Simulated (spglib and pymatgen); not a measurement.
```cif
data_In12S14
_chemical_formula_sum 'In12 S14'
_space_group_name_H-M_alt 'P21/m'
_space_group_IT_number 11
_space_group_name_Hall '-P 2yb'
_cell_length_a 9.16065
_cell_length_b 3.90708
_cell_length_c 17.40099
_cell_angle_alpha 90.000
_cell_angle_beta 101.937
_cell_angle_gamma 90.000
loop_
_atom_site_label
_atom_site_type_symbol
_atom_site_symmetry_multiplicity
_atom_site_Wyckoff_symbol
_atom_site_fract_x
_atom_site_fract_y
_atom_site_fract_z
_atom_site_occupancy
In1 In 2 e 0.18370 0.25000 0.81170 1
In2 In 2 e 0.06820 0.75000 0.12250 1
In3 In 2 e 0.02400 0.75000 0.60340 1
In4 In 2 e 0.67270 0.25000 0.53150 1
In5 In 2 e 0.35490 0.25000 0.04640 1
In6 In 2 e 0.46810 0.75000 0.27600 1
S1 S 2 e 0.24640 0.25000 0.17470 1
S2 S 2 e 0.46380 0.25000 0.41060 1
S3 S 2 e 0.55740 0.75000 0.08980 1
S4 S 2 e 0.76050 0.25000 0.27200 1
S5 S 2 e 0.83410 0.25000 0.00390 1
S6 S 2 e 0.11620 0.75000 0.34840 1
S7 S 2 e 0.16860 0.25000 0.53220 1
```

Q: How many optical modes are there at Γ, of which symmetry, and which show in IR and Raman spectra?

A: Point group 2/m, 26 atoms in the primitive cell, 78 modes. Γ = 26Ag + 13Bg + 13Au + 26Bu. Acoustic: Au + 2Bu. IR active: 12Au + 24Bu. Raman active: 26Ag + 13Bg. Silent: none. (Labels as in phonopy's character tables, standard setting.)

Coordinates from mp-555853 of the Materials Project (computed, not measured). By spglib and pymatgen, symprec 0.01 Å.
